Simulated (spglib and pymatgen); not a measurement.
# CuTeAs in Pnma

Space group Pnma (No. 62); a = 12.3424 Å, b = 4.1922 Å, c = 5.7238 Å, α = β = γ = 90.00°

```
atom  site  symmetry       x       y       z
----  ----  --------  ------  ------  ------
Cu      4c       .m.  0.1633  0.7500  0.3894
Te      4c       .m.  0.1651  0.2500  0.6381
As      4c       .m.  0.0177  0.7500  0.1253
```

In the conventional cell, repeated periodically, the Te atom at (0.1651, 0.2500, 0.6381) of the first cell is replaced by Sc; no atom relaxes.

Q: Give the symmetry of the changed crystal and its independent sites.

A: Monoclinic, point group m (order 2, from 8), Pearson symbol mP12. (No energy is implied.) Sites in one of the equivalent settings:

Space group Pm (No. 6); a = 5.724 Å, b = 4.192 Å, c = 12.342 Å, α = β = γ = 90.00°

| atom | site | symmetry | x | y | z |
|---|---|---|---|---|---|
| Cu | 1b | m | 0.6106 | 0.5000 | 0.8367 |
| Cu | 1a | m | 0.3894 | 0.0000 | 0.1633 |
| Cu | 1a | m | 0.1106 | 0.0000 | 0.6633 |
| Cu | 1b | m | 0.8894 | 0.5000 | 0.3367 |
| Te | 1b | m | 0.8619 | 0.5000 | 0.6651 |
| Te | 1a | m | 0.1381 | 0.0000 | 0.3349 |
| Te | 1a | m | 0.3619 | 0.0000 | 0.8349 |
| Sc | 1b | m | 0.6381 | 0.5000 | 0.1651 |
| As | 1b | m | 0.8747 | 0.5000 | 0.9823 |
| As | 1a | m | 0.1253 | 0.0000 | 0.0177 |
| As | 1a | m | 0.3747 | 0.0000 | 0.5177 |
| As | 1b | m | 0.6253 | 0.5000 | 0.4823 |

Coordinates from mp-1184180 of the Materials Project (computed, not measured). By spglib and pymatgen, symprec 0.01 Å.
